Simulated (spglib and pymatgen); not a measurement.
A powder of CeBrO is tetragonal.

Simulated powder pattern, Cu Kα1, λ = 1.54056 Å (kinematic, ideal powder, no thermal factors, no anomalous dispersion; the 18 strongest lines at most, above 1 %, up to 2θ = 90°):

```
2θ (°)  I/Imax (%)
------  ----------
11.05           17
22.20          4.5
24.64          8.2
31.24           49
31.42          100
38.66           11
44.77           24
45.30          4.9
50.88           12
55.72           38
56.06           15
65.17          7.6
65.58          6.7
70.07          8.9
74.05          8.4
74.14          8.3
79.19          5.2
87.56          5.2
```

### Question
Index the lines and give the lattice centring and cell parameters.

### Answer
Centring P, a = b = 4.0453 Å, c = 8.0009 Å, α = β = γ = 90.00°. Lines: 11.05° (001), 22.20° (002), 24.64° (101), 31.24° (110), 31.42° (102), 38.66° (112), 44.77° (200), 45.30° (004), 50.88° (104), 55.72° (212), 56.06° (114), 65.17° (220), 65.58° (204), 70.07° (214), 74.05° (310), 74.14° (302), 79.19° (116), 87.56° (206). The structure behind the pattern has space group P4/nmm, origin choice 1 (No. 129); the lines alone need not fix it.

The structure is the DFT-relaxed one (GGA, GGA+U or r2SCAN) of Materials Project entry mp-754112. By spglib and pymatgen, symprec 0.01 Å.
